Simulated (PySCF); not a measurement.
Gas-phase reaction: 4 AlH3.NH3 + 2 AlH ⇌ 3 Al2H6 + 4 NH2

Computed with PySCF and rigid-rotor harmonic-oscillator thermochemistry at 1 bar. † marks an energy on the PBE0/def2-TZVP geometry and frequencies; other levels use their own. CCSD(T) freezes the core. 6-31G* has spherical d functions here. Open shells (unrestricted): NH2 (multiplicity 2); the rest are closed-shell singlets. B3LYP is the form with VWN-RPA correlation. Adducts (AlH3.NH3) have no counterpoise correction, and HF, PBE, BLYP, B3LYP and PBE0 lack dispersion. AlH3.NH3, Al2H6: computed as isolated molecules; such fragments, hydroxides, amides, oligomers or adducts are transient or little studied in the gas. CCSD(T) isn't extrapolated to the basis-set limit; its ΔH°(298 K) is 724.0 kJ in def2-SVP and 692.1 kJ in def2-TZVPP. The harmonic model lacks anharmonicity and excited electronic states, which grow with temperature; levels with a mode under 35 cm⁻¹ are left out.

ΔH° and ΔS° at 298 K: B3LYP/6-31G* 725 kJ, 149 J/K; CCSD(T)/def2-SVP† 724 kJ, 150 J/K; HF/6-31G* 461 kJ, 142 J/K; M06-2X/def2-TZVP† 735 kJ, 150 J/K.

Task: With the heat capacities included, give log10 K (1 bar) at 1000, 1200, 1600, 1800, 2500 K from B3LYP/6-31G*, CCSD(T)/def2-SVP†, HF/6-31G*, M06-2X/def2-TZVP†.

Result: 
```json
[
 {"T (K)": "1000", "B3LYP/6-31G*": "-29.8", "CCSD(T)/def2-SVP†": "-29.7", "HF/6-31G*": "-16.3", "M06-2X/def2-TZVP†": "-30.3"},
 {"T (K)": "1200", "B3LYP/6-31G*": "-23.4", "CCSD(T)/def2-SVP†": "-23.4", "HF/6-31G*": "-12.2", "M06-2X/def2-TZVP†": "-23.9"},
 {"T (K)": "1600", "B3LYP/6-31G*": "-15.4", "CCSD(T)/def2-SVP†": "-15.5", "HF/6-31G*": "-7.1", "M06-2X/def2-TZVP†": "-15.8"},
 {"T (K)": "1800", "B3LYP/6-31G*": "-12.8", "CCSD(T)/def2-SVP†": "-12.8", "HF/6-31G*": "-5.4", "M06-2X/def2-TZVP†": "-13.1"},
 {"T (K)": "2500", "B3LYP/6-31G*": "-6.9", "CCSD(T)/def2-SVP†": "-6.9", "HF/6-31G*": "-1.6", "M06-2X/def2-TZVP†": "-7.2"}
]
```
